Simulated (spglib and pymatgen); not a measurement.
# Dy5BiPt2: a form to analyse

This cell was written in a non-standard basis with a shifted origin.

```cif
data_Bi2Dy10Pt4
_chemical_formula_sum 'Bi2 Dy10 Pt4'
_space_group_name_H-M_alt 'P 1'
_space_group_IT_number 1
_cell_length_a 7.80100
_cell_length_b 8.77072
_cell_length_c 7.80100
_cell_angle_alpha 63.595
_cell_angle_beta 90.000
_cell_angle_gamma 116.405
loop_
_space_group_symop_operation_xyz
  'x, y, z'
loop_
_atom_site_label
_atom_site_type_symbol
_atom_site_fract_x
_atom_site_fract_y
_atom_site_fract_z
_atom_site_occupancy
Bi1 Bi 0.90434 0.42821 0.54244 1
Bi2 Bi 0.40434 0.42821 0.04244 1
Dy1 Dy 0.17402 0.65699 0.08334 1
Dy2 Dy 0.13466 0.19943 0.50154 1
Dy3 Dy 0.15434 0.92821 0.29244 1
Dy4 Dy 0.36344 0.65699 0.58334 1
Dy5 Dy 0.67402 0.65699 0.27276 1
Dy6 Dy 0.94524 0.19943 0.00154 1
Dy7 Dy 0.86344 0.65699 0.77276 1
Dy8 Dy 0.44524 0.19943 0.81212 1
Dy9 Dy 0.65434 0.92821 0.79244 1
Dy10 Dy 0.63466 0.19943 0.31212 1
Pt1 Pt 0.79404 0.92821 0.43214 1
Pt2 Pt 0.01464 0.92821 0.93214 1
Pt3 Pt 0.29404 0.92821 0.65274 1
Pt4 Pt 0.51464 0.92821 0.15274 1
```

Determine the space group and list the independent atoms.

Tetragonal, point group 4/mmm, Pearson symbol tI32; the primitive cell holds 16 atoms. Sites, in one of the equivalent choices of origin:

Space group I4/mcm (No. 140); a = 7.8010 Å, b = 7.8010 Å, c = 13.6378 Å, α = 90.00°, β = 90.00°, γ = 90.00°

```tsv
atom	site	symmetry	x	y	z
Dy	4c	4/m..	0.0000	0.0000	0.0000
Dy	16l	..m	0.3447	0.1553	0.1356
Bi	4a	422	0.0000	0.0000	0.2500
Pt	8h	m.2m	0.1397	0.3603	0.0000
```

Coordinates from mp-1212863 of the Materials Project (computed, not measured). By spglib and pymatgen, symprec 0.01 Å.
